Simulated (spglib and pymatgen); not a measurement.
The cell below is in an arbitrary setting: basis, origin, orientation and order of atoms are not standard.

```cif
data_Ba6O12W2
_chemical_formula_sum 'Ba6 O12 W2'
_space_group_name_H-M_alt 'P 1'
_space_group_IT_number 1
_cell_length_a 12.51949
_cell_length_b 8.95102
_cell_length_c 6.16345
_cell_angle_alpha 89.930
_cell_angle_beta 60.489
_cell_angle_gamma 133.696
loop_
_space_group_symop_operation_xyz
  'x, y, z'
loop_
_atom_site_label
_atom_site_type_symbol
_atom_site_fract_x
_atom_site_fract_y
_atom_site_fract_z
_atom_site_occupancy
Ba1 Ba 0.15757 0.06035 0.49708 1
Ba2 Ba 0.75927 0.17705 0.38708 1
Ba3 Ba 0.72167 0.61155 0.43928 1
Ba4 Ba 0.23507 0.87665 0.91568 1
Ba5 Ba 0.12947 0.49545 0.51498 1
Ba6 Ba 0.64867 0.79865 0.99898 1
O1 O 0.71877 0.15225 0.91078 1
O2 O 0.12057 0.04265 0.98098 1
O3 O 0.98217 0.60415 0.83428 1
O4 O 0.37057 0.46165 0.98738 1
O5 O 0.88157 0.53325 0.49648 1
O6 O 0.17117 0.52705 0.02128 1
O7 O 0.58057 0.23555 0.35498 1
O8 O 0.34467 0.48605 0.55748 1
O9 O 0.75607 0.62435 0.91328 1
O10 O 0.95107 0.08915 0.42488 1
O11 O 0.46637 0.14735 0.03108 1
O12 O 0.93777 0.11735 0.99558 1
W1 W 0.71857 0.37105 0.93508 1
W2 W 0.16187 0.29845 0.98488 1
```

Problem. Reduce this cell to its standard setting and name the space group.

Solution. Triclinic, point group 1, Pearson symbol aP20; the primitive cell holds 20 atoms. Sites, in one of the equivalent choices of origin:

Space group P1 (No. 1); a = 6.1635 Å, b = 6.6226 Å, c = 8.9510 Å, α = 87.45°, β = 89.93°, γ = 89.87°

```json
[
 {"atom": "Ba", "site": "1a", "symmetry": "1", "x": "0.4880", "y": "0.4023", "z": "0.9542"},
 {"atom": "Ba", "site": "1a", "symmetry": "1", "x": "0.0045", "y": "0.9945", "z": "0.4781"},
 {"atom": "Ba", "site": "1a", "symmetry": "1", "x": "0.9899", "y": "0.0321", "z": "0.0060"},
 {"atom": "Ba", "site": "1a", "symmetry": "1", "x": "0.4982", "y": "0.4304", "z": "0.4910"},
 {"atom": "Ba", "site": "1a", "symmetry": "1", "x": "0.9943", "y": "0.5079", "z": "0.2298"},
 {"atom": "Ba", "site": "1a", "symmetry": "1", "x": "0.4912", "y": "0.9215", "z": "0.7382"},
 {"atom": "W", "site": "1a", "symmetry": "1", "x": "0.4972", "y": "0.9914", "z": "0.2407"},
 {"atom": "W", "site": "1a", "symmetry": "1", "x": "0.9903", "y": "0.4347", "z": "0.7248"},
 {"atom": "O", "site": "1a", "symmetry": "1", "x": "0.4731", "y": "0.9916", "z": "0.0217"},
 {"atom": "O", "site": "1a", "symmetry": "1", "x": "0.7457", "y": "0.6175", "z": "0.7296"},
 {"atom": "O", "site": "1a", "symmetry": "1", "x": "0.3410", "y": "0.7392", "z": "0.2692"},
 {"atom": "O", "site": "1a", "symmetry": "1", "x": "0.2195", "y": "0.2239", "z": "0.7263"},
 {"atom": "O", "site": "1a", "symmetry": "1", "x": "0.0360", "y": "0.4440", "z": "0.9441"},
 {"atom": "O", "site": "1a", "symmetry": "1", "x": "0.9451", "y": "0.3934", "z": "0.5103"},
 {"atom": "O", "site": "1a", "symmetry": "1", "x": "0.7769", "y": "0.2106", "z": "0.7678"},
 {"atom": "O", "site": "1a", "symmetry": "1", "x": "0.5129", "y": "0.0289", "z": "0.4565"},
 {"atom": "O", "site": "1a", "symmetry": "1", "x": "0.6600", "y": "0.2550", "z": "0.2102"},
 {"atom": "O", "site": "1a", "symmetry": "1", "x": "0.2015", "y": "0.6434", "z": "0.6793"},
 {"atom": "O", "site": "1a", "symmetry": "1", "x": "0.2216", "y": "0.1544", "z": "0.2399"},
 {"atom": "O", "site": "1a", "symmetry": "1", "x": "0.7791", "y": "0.8534", "z": "0.2432"}
]
```

The structure is the DFT-relaxed one (GGA, GGA+U or r2SCAN) of Materials Project entry mp-1228775. By spglib and pymatgen, symprec 0.01 Å.
